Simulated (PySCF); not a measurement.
Gas-phase reaction: WO3 + H2O2 = WO2(OH)2 + O

Computed with PySCF (xtb for GFN2) and rigid-rotor harmonic-oscillator thermochemistry at 1 bar. S°(298 K) at PBE0/def2-TZVP differs from the NASA 1993 table for H2O2 (-8 J/mol/K); whether the harmonic model or the table's entry is off was not settled. † marks an energy on the PBE0/def2-TZVP geometry and frequencies; other levels use their own. CCSD(T) freezes the core. Open shells (unrestricted): O (multiplicity 3, electronic degeneracy 9); the rest are closed-shell singlets. GFN2 has no spin-polarisation term. Spin-orbit splitting is ignored; it lowers the true energy and changes the entropy of O. W: scalar-relativistic def2 core potential, no spin-orbit coupling. No R ln 2 is added for the mirror-image form of H2O2, WO2(OH)2. CCSD(T) isn't extrapolated to the basis-set limit; its ΔH°(298 K) is -223.4 kJ in def2-SVP and -217.6 kJ in def2-TZVPP. The harmonic model lacks anharmonicity and excited electronic states, which grow with temperature; levels with a mode under 35 cm⁻¹ are left out. Internal rotation in H2O2 is treated as a harmonic vibration of one conformer, which makes the entropy rough. Warning, large T1 diagnostic: WO2(OH)2, WO3 (CCSD(T)/def2-SVP†). Warning, point group unlike the PBE0 one: H2O2, WO2(OH)2 (GFN2-xTB).

```csv
level,"ΔE electronic, kJ","ΔH°(298 K), kJ","ΔS°(298 K), J/K","ΔG°(1000 K), kJ"
BLYP/def2-TZVP†,-135,-141,-16,-136
CCSD(T)/def2-SVP†,-217,-223,-16,-219
GFN2-xTB,224,217,-16,222
HF/def2-TZVP†,-486,-492,-16,-487
M06-2X/def2-TZVP†,-220,-226,-16,-221
PBE/def2-SVP,-120,-125,-10,-126
PBE/def2-TZVP†,-124,-130,-16,-125
PBE0/def2-TZVP,-199,-205,-16,-200
r2SCAN/def2-TZVP†,-193,-199,-16,-194
ωB97X-V/def2-TZVP†,-211,-217,-16,-213
```
ΔH° is lowest at HF/def2-TZVP† and highest at GFN2-xTB. No reference value is set beside these.
